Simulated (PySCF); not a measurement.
Gas-phase reaction: Al₂O₂ + 2 N₂ + 2 Cl₂ = 2 AlCl₂ + 2 N₂O

Energies from PySCF, thermal terms from the rigid-rotor harmonic-oscillator model, ideal gas at 1 bar. The comparison is the NASA 1993 polynomial table, which mixes measured and estimated data. After a fit of one offset per element over all species, the range-separated, M06-2X, PBE0/def2-QZVP and CCSD(T)/def2-TZVPP enthalpies, where run, lie to one side of the table for Al₂O₂ (+36 kJ/mol), AlCl₂ (+44 kJ/mol): a fault of the table's entry, another state or a shared error of the levels is possible; this was not checked at source. † marks an energy on the PBE0/def2-TZVP geometry and frequencies; other levels use their own. CCSD(T) freezes the core. 6-31G* has spherical d functions here. Open shells (unrestricted): AlCl₂ (multiplicity 2); the rest are closed-shell singlets. B3LYP is the form with VWN-RPA correlation. CCSD(T) isn't extrapolated to the basis-set limit. Strong static correlation: Al₂O₂. The table's entry may be an old estimate for Al₂O₂, AlCl₂ (not checked at source). Warning, large T1 diagnostic: Al₂O₂ (CCSD(T)/def2-TZVPP†).

```tsv
level	ΔH°(298 K), kJ
table	-2.9
B3LYP/6-31G*	(withheld)
BLYP/def2-TZVP†	(withheld)
CCSD(T)/def2-TZVPP†	(withheld)
HF/def2-TZVP†	-41.9
M06-2X/def2-TZVP†	(withheld)
PBE0/def2-TZVP	-55.7
ωB97X-V/def2-TZVP†	-20.0
```

**Question.** Some entries are withheld; supply them.

**Answer.** 
- B3LYP/6-31G*, ΔH°(298 K), kJ: -51.2
- BLYP/def2-TZVP†, ΔH°(298 K), kJ: 22.9
- CCSD(T)/def2-TZVPP†, ΔH°(298 K), kJ: 87.0
- M06-2X/def2-TZVP†, ΔH°(298 K), kJ: 25.6
